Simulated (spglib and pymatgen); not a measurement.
**LiBi$_{3}$(BrO$_{2}$)$_{2}$ structure problem**

```yaml
crystal:
  lattice:
    - [2.77824, -6.47525, 0.00000]
    - [2.77824, 6.47525, 0.00000]
    - [0.00000, 0.00000, 11.07733]
  atoms:
    - { symbol: Li, position: [0.21317, 0.78683, 0.75000] }
    - { symbol: Li, position: [0.78683, 0.21317, 0.25000] }
    - { symbol: Bi, position: [0.84817, 0.15183, 0.75000] }
    - { symbol: Bi, position: [0.15183, 0.84817, 0.25000] }
    - { symbol: Bi, position: [0.33855, 0.66145, 0.00572] }
    - { symbol: Bi, position: [0.66145, 0.33855, 0.99428] }
    - { symbol: Bi, position: [0.66145, 0.33855, 0.50572] }
    - { symbol: Bi, position: [0.33855, 0.66145, 0.49428] }
    - { symbol: Br, position: [0.49052, 0.50948, 0.75000] }
    - { symbol: Br, position: [0.50948, 0.49052, 0.25000] }
    - { symbol: Br, position: [0.00000, 0.00000, 0.00000] }
    - { symbol: Br, position: [0.00000, 0.00000, 0.50000] }
    - { symbol: O, position: [0.00348, 0.48934, 0.87648] }
    - { symbol: O, position: [0.99652, 0.51066, 0.12352] }
    - { symbol: O, position: [0.99652, 0.51066, 0.37648] }
    - { symbol: O, position: [0.00348, 0.48934, 0.62352] }
    - { symbol: O, position: [0.48934, 0.00348, 0.12352] }
    - { symbol: O, position: [0.51066, 0.99652, 0.87648] }
    - { symbol: O, position: [0.51066, 0.99652, 0.62352] }
    - { symbol: O, position: [0.48934, 0.00348, 0.37648] }
```

Question: Give it as an XYZ file.

Answer: 
```xyz
20
Lattice="2.7782 -6.4752 0.0000 2.7782 6.4752 0.0000 0.0000 0.0000 11.0773" Properties=species:S:1:pos:R:3 pbc="T T T"
Li     2.7782     3.7146     8.3080
Li     2.7782    -3.7146     2.7693
Bi     2.7782    -4.5090     8.3080
Bi     2.7782     4.5090     2.7693
Bi     2.7782     2.0909     0.0634
Bi     2.7782    -2.0909    11.0140
Bi     2.7782    -2.0909     5.6020
Bi     2.7782     2.0909     5.4753
Br     2.7782     0.1228     8.3080
Br     2.7782    -0.1228     2.7693
Br     0.0000     0.0000     0.0000
Br     0.0000     0.0000     5.5387
O      1.3692     3.1461     9.7091
O      4.1873    -3.1461     1.3683
O      4.1873    -3.1461     4.1704
O      1.3692     3.1461     6.9069
O      1.3692    -3.1461     1.3683
O      4.1873     3.1461     9.7091
O      4.1873     3.1461     6.9069
O      1.3692    -3.1461     4.1704
```

The structure is the DFT-relaxed one (GGA, GGA+U or r2SCAN) of Materials Project entry mp-768150. By spglib and pymatgen, symprec 0.01 Å.
